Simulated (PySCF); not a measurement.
C2H3BF2O, SMILES FB1OC[C@H]1F.

Geometry: B3LYP-D3(BJ)/def2-SVP. The structure was generated by enumeration; whether it is a known compound was not checked.

These are HF/def2-TZVP in PySCF values and carry that method's errors.

Isolated molecule, no solvent.

```json
{
 "total_energy": "-376.13611 hartree",
 "highest_occupied_level": "-12.73 eV",
 "lowest_empty_level": "3.20 eV",
 "orbital_gap": "15.92 eV",
 "dipole_moment": "2.36 D",
 "quadrupole, principal values (traceless, Buckingham form, about the centre of nuclear charge)": "-8.78, 2.45, 6.33 D·Å",
 "mean_static_polarisability": "34.5 bohr³ (5.11 Å³)",
 "polarisability_principal_values": "30.5, 34.4, 38.5 bohr³"
}
```
